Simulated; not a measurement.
**CaSiS3 (built on the sites of a database entry of CaSnO3): following an unstable mode**

Aim: this structure of CaSiS3 (built on the sites of a database entry of CaSnO3) is to be tested for unstable modes, and one is followed downhill.

Method: DFT LDA, scalar-relativistic, plane waves, PAW.

The structure was built from a prototype and need not be the compound's stable phase.

### Step 1. Set-up

Symmetry: Pm-3m, No. 221, cubic system. The conventional cell has a = 4.989 Å, b = 4.989 Å, c = 4.989 Å, α = 90.00°, β = 90.00°, γ = 90.00°. Ca has 6 S at 2.49 Å nearest. Nearest to Si lie 12 S at 3.53 Å. Nearest to S lie 2 Ca at 2.49 Å. Farther neighbours and most contacts between anions are not listed.

### Step 2. Phonons on a q mesh

The cell comes from relaxations at this level that are not shown. Stability and thermal properties need the whole zone. Linear response on a 2×2×2 q mesh gives force constants as far as a supercell of that size would.

Input file input.yaml:

```yaml
crystal:
  lattice:
    - [4.9888460449, 0.0, 0.0]
    - [0.0, 4.9888460449, 0.0]
    - [0.0, 0.0, 4.9888460449]
  atoms:
    - { symbol: Ca, position: [0.5, 0.5, 0.5] }
    - { symbol: Si, position: [0.0, 0.0, 0.0] }
    - { symbol: S, position: [0.0, 0.5, 0.5] }
    - { symbol: S, position: [0.5, 0.0, 0.5] }
    - { symbol: S, position: [0.5, 0.5, 0.0] }
kpoints:
  mp_grid: { grid: [6, 6, 6] }
hamiltonian:
  xc: lda
scf:
  occupations: { method: methfessel_paxton, width: 0.15 }
output:
  eigenvalues: true
phonons:
  method: dfpt
  qmesh: [2, 2, 2]
  temperatures: { t_max: 1000, t_step: 50 }
  qpath:
    path:
      - [[0.0, 0.0, 0.0], [0.0, 0.5, 0.0], [0.5, 0.5, 0.0], [0.0, 0.0, 0.0], [0.5, 0.5, 0.5], [0.0, 0.5, 0.0]]
      - [[0.5, 0.5, 0.5], [0.5, 0.5, 0.0]]
    npoints: 10
```

The run is started by

```
$ dft run input.yaml --threads 4 --pin off --max-ram 7168MiB --backend cpu --events-out ev --progress --plain --runs-dir out
```

Numbers of over 12 decimals in the logs are rounded to 6 here.

What it wrote:

```text
Engine: dft, aarch64-unknown-linux-gnu
Pseudopotentials: kind: paw
Pseudopotential: Ca, paw, valence charge 10, recommended cutoff 420 eV (normal), Ca.paw
Pseudopotential: Si, paw, valence charge 4, recommended cutoff 420 eV (normal), Si.paw
Pseudopotential: S, paw, valence charge 6, recommended cutoff 420 eV (normal), S.paw
Functional definition: SPW92
  exchange = slater_x
  correlation = pw_c
Crystal: 5 atoms, lattice volume = 124.165 Å³
Basis set: ecut = 420 eV, 2469 PW (Γ), exchange–correlation on 72×72×72 points (8 copies of the dense FFT grid, shifted against one another)
Bands: 21, of which v1, the nominal top of the filled ones, is band 16 counted from 1 (15 counted from 0)
Symmetry: 48 space group operations
k-points: 20 of 216
Non-local potential: Ca, projectors of the file, l = 0: 3, l = 1: 2, l = 2: 2
Non-local potential: Si, projectors of the file, l = 0: 2, l = 1: 2, l = 2: 2
Non-local potential: S, projectors of the file, l = 0: 2, l = 1: 2, l = 2: 2
PAW form: soft (Blöchl's): semilocal exchange-correlation on the pseudo side does not see the compensation charge
PAW frozen core: Ca, regenerated for the run's functional, and the local potential with it (the file was generated under x = pbe(κ = 0.804, μ = 0.219515), c = pbe(β = 0.066725))
PAW frozen core: Si, regenerated for the run's functional, and the local potential with it (the file was generated under x = pbe(κ = 0.804, μ = 0.219515), c = pbe(β = 0.066725))
PAW frozen core: S, regenerated for the run's functional, and the local potential with it (the file was generated under x = pbe(κ = 0.804, μ = 0.219515), c = pbe(β = 0.066725))
PAW one-centre angular grid: Ca, 110 points (default); XC on 64 Gauss nodes
PAW one-centre angular grid: Si, 110 points (default); XC on 64 Gauss nodes
PAW one-centre angular grid: S, 110 points (default); XC on 64 Gauss nodes
Initial density: superposition of atomic densities (neutral atoms: chi_scale 0, normalization atom), corrected by the library's trained network
Initial wavefunctions: pseudopotential atomic-orbital guess
Functional: x = slater, c = lda
SCF iter   1: F=—  HF=-4987.778749 eV  |F-HF|=—  |Δ(HF+E_count)|=         —  Δρ=5.21e-3  dr2=2.93e-2  ethr=1.77e-3  ⟨swp⟩=9.2  Hψ=2486  notcnv=0
preconditioner: auto → Kerker (q_TF=auto, 2.176 Å⁻¹)  [metal: Δε(μ)=0.064 eV  Ē_g=6.403 eV  σ=0.150 eV  W_gap=0.33  n_scr=18 (ndim 8)  ℏωp=16.3 eV  f_vac=0.000  D(μ)=5.23/eV (n_scr^D=32)]
SCF iter   2: F=—  HF=-4987.772921 eV  |F-HF|=—  |Δ(HF+E_count)|=   5.83e-3  S|Δr|=    0.00e0  Δρ=2.93e-3  dr2=1.09e-2  ethr=9.15e-5  ⟨swp⟩=1.4  Hψ=588  notcnv=0
SCF iter   3: F=—  HF=-4987.769800 eV  |F-HF|=—  |Δ(HF+E_count)|=   3.12e-3  S|Δr|=    0.00e0  Δρ=5.08e-4  dr2=2.99e-4  ethr=3.40e-5  ⟨swp⟩=2.3  Hψ=625  notcnv=0
SCF iter   4: F=—  HF=-4987.769757 eV  |F-HF|=—  |Δ(HF+E_count)|=   4.24e-5  S|Δr|=    0.00e0  Δρ=1.48e-4  dr2=3.50e-5  ethr=9.34e-7  ⟨swp⟩=2.7  Hψ=704  notcnv=0
SCF iter   5: F=—  HF=-4987.769748 eV  |F-HF|=—  |Δ(HF+E_count)|=   8.88e-6  S|Δr|=    0.00e0  Δρ=4.86e-5  dr2=4.25e-6  ethr=1.09e-7  ⟨swp⟩=2.0  Hψ=707  notcnv=0
SCF iter   6: F=—  HF=-4987.769747 eV  |F-HF|=—  |Δ(HF+E_count)|=   1.04e-6  S|Δr|=    0.00e0  Δρ=6.99e-6  dr2=1.16e-7  ethr=1.33e-8  ⟨swp⟩=2.4  Hψ=649  notcnv=0
SCF iter   7: F=—  HF=-4987.769748 eV  |F-HF|=—  |Δ(HF+E_count)|=   2.96e-7  S|Δr|=    0.00e0  Δρ=2.03e-6  dr2=8.80e-9  ethr=3.62e-10  ⟨swp⟩=2.1  Hψ=720  notcnv=0
SCF iter   8: F=—  HF=-4987.769748 eV  |F-HF|=—  |Δ(HF+E_count)|=   1.14e-9  S|Δr|=    0.00e0  Δρ=3.76e-7  dr2=3.22e-10  ethr=2.75e-11  ⟨swp⟩=2.2  Hψ=671  notcnv=0
SCF iter   9: F=—  HF=-4987.769748 eV  |F-HF|=—  |Δ(HF+E_count)|=  1.05e-10  S|Δr|=    0.00e0  Δρ=9.73e-8  dr2=1.78e-11  ethr=1.00e-12  ⟨swp⟩=2.0  Hψ=595  notcnv=0
SCF iter  10: F=-4987.769748 eV  HF=-4987.769748 eV  |F-HF|=1.82e-12  |Δ(HF+E_count)|=  3.64e-12  S|Δr|=    0.00e0  Δρ=1.66e-8  dr2=2.74e-13  ethr=1.00e-12  ⟨swp⟩=5.1  Hψ=1700  notcnv=0
SCF 1 converged in 10 iterations: F = -4987.769748 eV  dr2 = 2.74e-13
  greatest PAW one-centre occupation: 0.996 electrons in one spin orbital (limit 2), on the Ca atom at site 0 (counted from 0), in its partial waves of l = 0
Initial density: read from a saved state, or passed on in memory by an earlier SCF of this step, an earlier step, the calling program or the single point that the run made first
iter 1 solved again at ethr=1.13e-7 eV; its pass at ethr=3.10e-3 eV (dr2=3.61e-5 eV) is discarded
SCF iter   1: F=—  HF=-4987.769748 eV  |F-HF|=—  |Δ(HF+E_count)|=         —  Δρ=4.16e-7  dr2=2.05e-10  ethr=1.13e-7  ⟨swp⟩=3.0  Hψ=3686  notcnv=0
eigensolver tolerance schedule: the retry pair's looser diagonalisation over-reported the residual by 176274.15 of it (diagonalisation noise at an unbounded share of the residual, at the tolerance the schedule requests for it); recorded, not acted on — ethr = c·dr2/N_el stays at c = 1.0e-1
preconditioner: auto → Kerker (q_TF=auto, 2.176 Å⁻¹)  [metal: Δε(μ)=0.036 eV  Ē_g=6.403 eV  σ=0.150 eV  W_gap=0.20  n_scr=18 (ndim 8)  ℏωp=16.3 eV  f_vac=0.000  D(μ)=6.20/eV (n_scr^D=56)]
SCF iter   2: F=—  HF=-4987.769748 eV  |F-HF|=—  |Δ(HF+E_count)|=   1.15e-7  S|Δr|=    0.00e0  Δρ=2.07e-7  dr2=4.52e-11  ethr=1.00e-12  ⟨swp⟩=3.6  Hψ=1102  notcnv=0
SCF iter   3: F=—  HF=-4987.769748 eV  |F-HF|=—  |Δ(HF+E_count)|=  1.55e-11  S|Δr|=    0.00e0  Δρ=1.35e-7  dr2=1.92e-11  ethr=1.00e-12  ⟨swp⟩=4.9  Hψ=1279  notcnv=0
SCF iter   4: F=-4987.769748 eV  HF=-4987.769748 eV  |F-HF|=3.64e-12  |Δ(HF+E_count)|=  3.64e-12  S|Δr|=    0.00e0  Δρ=7.07e-8  dr2=5.69e-12  ethr=1.00e-12  ⟨swp⟩=2.5  Hψ=829  notcnv=0
SCF 2 converged in 4 iterations: F = -4987.769748 eV  dr2 = 5.69e-12
phonons: the bands overlap, so this run is a metal and interpolates without the dipole-dipole term. If the crystal is really an insulator or semiconductor, its LO-TO splitting is missing
NSCF: frozen V_eff on 20 k-points
WARN: eigensolver did not converge in 6 slots of this pass, the one above among them; of largest residual over every band (k=7): 1 band(s) unlocked (lowest unlocked band 20, counted from 0; max residual 1.42e-4 eV among the unlocked bands, 1.42e-4 eV over every band); of lowest unlocked band (k=4): band 20
NSCF: frozen V_eff on 64 k-points
DFPT response loops at q = (0, 0, 0) (fractional): preconditioner auto → Kerker (q_TF=auto, 2.176 Å⁻¹) (partly filled bands, converged f_vac=0.000); β = 1.00, the filter's whole step (`scf.mixing.beta` (0.50) is not read by the response loops under this deck's `scf.mixing.preconditioner`; to damp them name `kerker` or `kerker_dos`, under which they read `scf.mixing.beta`, and type it under 1.00, their step now; both keys bind the ground state too); Broyden in place of MSR1
NSCF: frozen V_eff on 128 k-points
DFPT response loops at q = (0, 0, -0.5) (fractional): mixed as the last ones told, above
NSCF: frozen V_eff on 128 k-points
DFPT response loops at q = (0, -0.5, -0.5) (fractional): mixed as the last ones told, above
NSCF: frozen V_eff on 128 k-points
DFPT response loops at q = (-0.5, -0.5, -0.5) (fractional): mixed as the last ones told, above
SCF converged after 10 iterations
Stability not checked: this state was not tested for a lower state beside it, because cold or Methfessel-Paxton smearing, or corrected tetrahedra, fill the levels in a way that the test cannot read (fill_not_monotonic; see scf.lower_state_search)
Free energy (F): -4987.769748 eV
Harris-Foulkes:  -4987.769748 eV  (|F-HF|=1.82e-12)
Internal energy: -4987.765004 eV  (E = F + TS)
E sigma→0 (E₀):  -4987.768562 eV
Entropy (-TS):   -0.004744 eV (-0.949 meV/atom)
Fermi energy:    3.777398 eV
--- Per-component energies (eV) ---
  E_band       = -168.904024
  E_kinetic    = 631.611176
  E_local      = -1494.763054  (includes V_loc(G=0)·N_el)
  E_nonlocal   = 183.734267
  E_hartree    = 533.919764
  E_xc         = -473.715878
  E_vxc        = -473.517534  (∫ρ·V_xc dr)
  E_paw        = -3007.080672  (= ΣΔE_a)
  E_vpaw       = -83.808417  (= ΣTr[D̂ρ^β])
  E_aug_tail   = 0.000008  (compensation charges beyond the density's cutoff)
  E_ewald      = -1362.297704
  E_core_change = 0.827089  (= ΣΔE_core)
  E_smearing   = -0.004744  (= −TS)
  E_closure    = -0.000000  (closes the sum)
  Σ components = -4987.769748   (vs F -4987.769748, Δ=0.00e0)
--- Band table (eV; the first three rows and the last of 20) ---
  k-point 0: bands = [... 12 lower, 3.2318, 3.2318, 3.9817, 3.9817, 3.9817, 6.0537, 6.0537, 6.0537, ... 1 higher]
  k-point 1: bands = [... 12 lower, 3.0549, 3.1003, 3.5695, 3.9141, 3.9141, 5.5968, 5.8745, 5.8745, ... 1 higher]
  k-point 2: bands = [... 12 lower, 2.5597, 2.8640, 3.0016, 3.9330, 3.9330, 4.7429, 5.5287, 5.5287, ... 1 higher]
  k-point 19: bands = [... 12 lower, 2.3746, 2.3746, 4.3307, 4.3307, 4.3307, 6.0013, 6.0013, 6.0013, ... 1 higher]
--- Phonons (Γ-DFPT): 4 representative perturbations + reference (Σ response iterations 12) ---
  ASR residual: 1.176e-5 → 0.000e0 eV/Å²; symmetrization residual: 7.974e-7 eV/Å²
  ASR residual per site (eV/Å²): 1.18e-5 2.80e-6 6.90e-6 6.90e-6 6.90e-6
  Γ frequencies (cm⁻¹): -238.82 -238.82 -238.82 -146.87 -146.87 -146.87 -93.92 -93.92 -93.92 0.00 0.00 0.00 475.75 475.75 475.75
--- Phonons (arbitrary-q DFPT): 4 irreducible q on the 2×2×2 mesh ---
  q = [0.0000, 0.0000, 0.0000] (star 1, of the zone-centre solve; hermiticity 1.04e-7, symmetrization 3.39e-14): -238.82 -238.82 -238.82 -146.87 -146.87 -146.87 -93.92 -93.92 -93.92 -0.00 -0.00 0.00 475.75 475.75 475.75
  q = [0.0000, 0.0000, -0.5000] (star 3, 9 solved perturbations in 504 linear systems a pass and spin channel, the states on 64 of 216 k-point pairs; hermiticity 2.39e-7, symmetrization 4.29e-14): -221.26 -221.26 -186.53 -159.16 -144.90 -139.59 -139.59 -110.63 -110.63 -87.80 -87.80 305.25 350.76 474.18 474.18
  q = [0.0000, -0.5000, -0.5000] (star 3, 9 solved perturbations in 504 linear systems a pass and spin channel, the states on 64 of 216 k-point pairs; hermiticity 1.30e-7, symmetrization 1.72e-14): -223.41 -223.41 -173.18 -164.47 -154.92 -154.92 -119.47 -119.47 -110.17 -105.74 297.54 297.54 360.47 360.93 473.06
  q = [-0.5000, -0.5000, -0.5000] (star 1, 4 solved perturbations in 184 linear systems a pass and spin channel, the states on 64 of 216 k-point pairs; hermiticity 7.67e-9, symmetrization 2.06e-13): -239.04 -239.04 -239.04 -170.72 -170.72 -170.72 -50.85 -50.85 -50.85 293.15 293.15 293.15 363.40 373.50 373.50
  sum rule: each row above includes the acoustic sum rule's correction from the zone centre's row sums; it moved no ω² by more than (0.28 cm⁻¹)²
  mesh force constants: q→R imaginary residual 3.98e-18; ASR residual 1.176e-5 → 0.000e0 eV/Å²; symmetrization residual 2.309e-14 eV/Å²
  interpolated dispersion: 62 rows × 15 modes
  density of states and harmonic sums: on the 14×14×14 q-mesh, interpolated from the force constants of a 2×2×2 supercell (no non-analytic term)
  largest difference from the sums on the solved wave vectors: F 1.91e-1 eV, S 2.69e-4 and C_V 8.21e-5 eV/K
  zero-point energy: 0.107460 eV/cell   skipped modes (ω ≤ 0): 1161, of them read as no rigid motion or as one in doubt: 1158 (9.596e0 modes/cell left out, lowest -239.04 cm⁻¹)   left out of the sums: 6.40e-1 of the cell's modes: C_V's classical limit lies that fraction below 3 k_B per atom; for a crystal, a wire or a layer, F and S can be off by more, and a phonons.interpolated_qmesh denser along its periods is the remedy for the sampling
```

Run time: 91 s. Hardware: 4 threads of Arm Neoverse V2, shared host; peak memory 0.76 GiB.

Reading the cycles: dr2 is the Hartree energy of the density residual (eV), the measure of convergence; HF is the Harris–Foulkes estimate of the energy, which meets the free energy F at convergence.

Numbers from this step:

```
volume per atom                                         : 24.83 Å³
gap on the k-mesh                                       : 0 eV
sum-rule residual before enforcement                    : 1.18e-5 eV/Å²
lowest frequency on the path                            : -239.0 cm⁻¹
point group                                             : m-3m
highest frequency on the path or at a solved wavevector : 475.8 cm⁻¹
highest optical mode at the zone centre (no LO-TO term) : 475.8 cm⁻¹
lowest optical zone-centre mode                         : -238.8 cm⁻¹
lowest mode on the q mesh (acoustic modes at Γ apart)   : -239.0 cm⁻¹
```

Frequencies (cm⁻¹) solved at each irreducible wavevector; negative means imaginary. Frequencies by wavevector, by row:

```csv
q in reciprocal lattice units,star,mode 1,mode 2,mode 3,mode 4,mode 13,mode 14,mode 15
0 0 0,1,-238.8,-238.8,-238.8,-146.9,475.8,475.8,475.8
0 0 -0.5,3,-221.3,-221.3,-186.5,-159.2,350.8,474.2,474.2
0 -0.5 -0.5,3,-223.4,-223.4,-173.2,-164.5,360.5,360.9,473.1
-0.5 -0.5 -0.5,1,-239,-239,-239,-170.7,363.4,373.5,373.5
```

Interpolated from a 2×2×2 q mesh. The phonon branches at the labelled points (cm⁻¹):

```csv
point,branch 1,branch 2,branch 3,branch 4,branch 12,branch 13,branch 14,branch 15
Γ,-239,-239,-239,-147,0,476,476,476
halfway,-230,-230,-213,-168,167,438,475,475
X,-221,-221,-186,-159,305,351,474,474
halfway,-220,-205,-199,-180,301,356,439,474
M,-223,-223,-173,-164,298,360,361,473
halfway,-224,-218,-202,-170,162,438,438,474
Γ,-239,-239,-239,-147,0,476,476,476
halfway,-224,-224,-184,-170,160,438,439,439
R,-239,-239,-239,-171,293,363,374,374
halfway,-225,-215,-207,-177,298,361,439,440
X,-221,-221,-186,-159,305,351,474,474
jump to R,-239,-239,-239,-171,293,363,374,374
halfway,-230,-230,-214,-169,295,364,367,440
M,-223,-223,-173,-164,298,360,361,473
```

Symmetry leaves 4 wavevectors to solve. The lowest mode among them, the acoustic zeros apart, lies at q = (-0.5, -0.5, -0.5) and is imaginary, 239.0i cm⁻¹, so the energy falls along it.

### Step 3. The mode frozen in, largest atomic shift 0 Å

The mode followed lies at Γ with frequency 238.8i cm⁻¹ and is 3-fold degenerate, one of the unstable modes though not the softest. At small amplitude the distorted cell has space group no. 160 by a symmetry search on the positions. The undistorted cell that holds it gives the zero of energy on the same k mesh.

input.yaml, the sections that differ from step 2:

```yaml
output:
  forces: true
  stress: true
  eigenvalues: true
# crystal, kpoints, hamiltonian, scf: as in step 2
# phonons: removed
```

What it wrote:

```text
[...]
Crystal: 5 atoms, lattice volume = 124.165 Å³
Basis set: ecut = 420 eV, 2469 PW (Γ)
Bands: 21, of which v1, the nominal top of the filled ones, is band 16 counted from 1 (15 counted from 0)
Symmetry: 48 space group operations
[...]
k-points: 20 of 216
[...]
k-point 0: bands = [... 12 lower, 3.2318, 3.2318, 3.9817, 3.9817, 3.9817, 6.0537, 6.0537, 6.0537, ... 1 higher]
  k-point 1: bands = [... 12 lower, 3.0549, 3.1003, 3.5695, 3.9140, 3.9140, 5.5968, 5.8745, 5.8745, ... 1 higher]
  k-point 2: bands = [... 12 lower, 2.5597, 2.8640, 3.0016, 3.9330, 3.9330, 4.7429, 5.5287, 5.5287, ... 1 higher]
  k-point 19: bands = [... 12 lower, 2.3746, 2.3746, 4.3307, 4.3307, 4.3307, 6.0013, 6.0013, 6.0013, ... 1 higher]
[key lines of the parts left out:]
SCF converged after 7 iterations
Free energy (F): -4987.769741 eV
Fermi energy:    3.777376 eV
P = ⅓ Tr σ = -0.0099 GPa (-0.099 kbar)
```

Wall time 0.99 s (4 threads); peak memory 0.38 GiB; 3.4 s of CPU time.

Numbers from this step:

* pressure: -0.009857 GPa
* energy from the undistorted cell: 0 meV/atom

The run ends at a pressure of -0.01 GPa.

### Step 4. The mode frozen in, largest atomic shift 0.6 Å

The atoms are moved along the unstable eigenvector, the largest shift by 0.6 Å, with the cell fixed.

input.yaml, the sections that differ from step 3:

```yaml
crystal:
  lattice:
    - [4.9888460449, 0.0, 0.0]
    - [0.0, 4.9888460449, 0.0]
    - [0.0, 0.0, 4.9888460449]
  atoms:
    - { symbol: Ca, position: [0.5013841232, 0.4986158768, 0.4986158768] }
    - { symbol: Si, position: [0.0694369316, -0.0694369316, -0.0694369316] }
    - { symbol: S, position: [-0.0001187237, 0.5312196324, 0.5312196324] }
    - { symbol: S, position: [0.4687803676, 0.0001187237, 0.5312196324] }
    - { symbol: S, position: [0.4687803676, 0.5312196324, 0.0001187237] }
# kpoints, hamiltonian, scf, output: as in step 3
```

What it wrote:

```text
[...]
Crystal: 5 atoms, lattice volume = 124.165 Å³
Basis set: ecut = 420 eV, 2469 PW (Γ)
Bands: 21, of which v1, the nominal top of the filled ones, is band 16 counted from 1 (15 counted from 0)
Symmetry: 6 space group operations
[...]
k-points: 32 of 216 (time reversal used)
[...]
k-point 0: bands = [... 12 lower, 2.6947, 3.1803, 3.7349, 3.9194, 3.9194, 6.1186, 6.1186, 6.7814, ... 1 higher]
  k-point 1: bands = [... 12 lower, 2.5648, 3.0499, 3.4060, 3.8193, 3.8263, 5.9289, 6.1853, 6.7460, ... 1 higher]
  k-point 2: bands = [... 12 lower, 2.2670, 2.6859, 3.0097, 3.6834, 3.7546, 5.4931, 6.2206, 6.6186, ... 1 higher]
  k-point 31: bands = [... 12 lower, 2.2330, 2.2330, 3.9564, 3.9564, 4.2766, 6.6846, 6.6846, 6.8574, ... 1 higher]
[key lines of the parts left out:]
SCF converged after 7 iterations
Free energy (F): -4989.155698 eV
Fermi energy:    3.579590 eV
P = ⅓ Tr σ = 0.3589 GPa (3.589 kbar)
```

Run time: 1.7 s. Hardware: 4 threads; peak memory 0.36 GiB.

Numbers from this step:

```yaml
pressure: 0.3589 GPa
energy_from_the_undistorted_cell: -277.0 meV/atom
```

The energy, extrapolated to zero smearing, is -276.96 meV/atom against the undistorted cell.

The run ends at a pressure of 0.36 GPa, with forces up to 2.8 eV/Å.

### Step 5. Energy along the mode, all amplitudes (two of the runs are shown above)

An imaginary frequency means negative curvature, so the energy should fall and then rise again as anharmonic terms take over.

This step gave:

```
depth at the lowest point sampled  : 277.0 meV/atom
largest atomic shift at that point : 0.6 Å
```

Energy from the parent against largest atomic shift:

```csv
largest atomic shift (Å),energy from the parent (meV/atom)
0.000,0
0.040,-1.37
0.080,-5.48
0.140,-16.7
0.220,-40.7
0.320,-84.5
0.450,-162
0.600,-277
```

Displacement at unit largest shift by atom:

```csv
atom,x (Å),y (Å),z (Å),size
Ca1,0.012,-0.012,-0.012,0.021
Si2,0.577,-0.577,-0.577,0.999
S3,-0.001,0.260,0.260,0.368
S4,-0.260,0.001,0.260,0.368
S5,-0.260,0.260,0.001,0.368
```

The lowest of the steps tried is the last one, at 0.6 Å, 277 meV/atom below the parent; the bottom of the well need not coincide with a step.

[end of part 1 of 3]

[Logs are printed without paths, hosts, clocks, repeated set-up lines and the standing remarks that a program may print on its own settings, such as how far it seeks lower states.]

[Hosts, paths, dates, database ids (printed as entryN), source tags and the programs' standing remarks are cut or masked in the printed files.]
